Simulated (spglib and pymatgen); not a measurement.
# BaNaH$_{3}$Pd in P6₃/mmc

Space group P6₃/mmc (No. 194); a = b = 6.0897 Å, c = 6.2097 Å, α = β = 90.00°, γ = 120.00°

```
atom  site  symmetry       x       y       z
----  ----  --------  ------  ------  ------
Na      2a      -3m.  0.0000  0.0000  0.0000
Ba      2d      -6m2  0.6667  0.3333  0.2500
H       6h       mm2  0.1681  0.3361  0.2500
Pd      2c      -6m2  0.3333  0.6667  0.2500
```

In the conventional cell, repeated periodically, the Pd atom at (0.3333, 0.6667, 0.2500) of the first cell is replaced by Sc; no atom relaxes.

Q: Which space group has the crystal after this change?

A: Hexagonal, point group -6m2 (order 12, from 24), Pearson symbol hP12. Sites in one of the equivalent settings:

Space group P-6m2 (No. 187); a = b = 6.090 Å, c = 6.210 Å, α = β = 90.00°, γ = 120.00°

```json
[
 {"atom": "Na", "site": "2g", "symmetry": "3m.", "x": "0.0000", "y": "0.0000", "z": "0.2500"},
 {"atom": "Ba", "site": "1d", "symmetry": "-6m2", "x": "0.3333", "y": "0.6667", "z": "0.5000"},
 {"atom": "Ba", "site": "1e", "symmetry": "-6m2", "x": "0.6667", "y": "0.3333", "z": "0.0000"},
 {"atom": "H", "site": "3k", "symmetry": "mm2", "x": "0.3361", "y": "0.1681", "z": "0.5000"},
 {"atom": "H", "site": "3j", "symmetry": "mm2", "x": "0.1680", "y": "0.3361", "z": "0.0000"},
 {"atom": "Pd", "site": "1f", "symmetry": "-6m2", "x": "0.6667", "y": "0.3333", "z": "0.5000"},
 {"atom": "Sc", "site": "1c", "symmetry": "-6m2", "x": "0.3333", "y": "0.6667", "z": "0.0000"}
]
```

Coordinates from mp-862693 of the Materials Project (computed, not measured). (spglib and pymatgen; tolerance 0.01 Å.)
